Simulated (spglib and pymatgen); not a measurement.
A powder of LaCuSb2 is tetragonal.

Simulated powder pattern, Fe Kα, λ = 1.93735 Å (kinematic, ideal powder, no thermal factors, no anomalous dispersion; the 18 strongest lines at most, above 1 %, up to 2θ = 90°):

```csv
2θ (°),I/Imax (%)
27.69,3.6
32.52,11
33.57,22
37.96,18
41.74,29
42.60,100
43.84,8.7
52.29,45
58.19,9.0
62.13,17
62.94,6.8
63.58,7.3
69.04,14
70.55,8.8
77.10,15
79.70,8.4
85.46,15
89.33,3.7
```

Q: Index the lines and give the lattice centring and cell parameters.

A: Centring P, a = b = 4.3966 Å, c = 10.3795 Å, α = β = γ = 90.00°. Lines: 27.69° (101), 32.52° (003), 33.57° (102), 37.96° (111), 41.74° (103), 42.60° (112), 43.84° (004), 52.29° (200), 58.19° (114), 62.13° (105), 62.94° (203), 63.58° (212), 69.04° (213), 70.55° (204), 77.10° (220), 79.70° (116), 85.46° (215), 89.33° (311). The structure behind the pattern has space group P4/nmm, origin choice 1 (No. 129); the lines alone need not fix it.

Coordinates from mp-1079103 of the Materials Project (computed, not measured). Worked out with spglib and pymatgen to 0.01 Å.
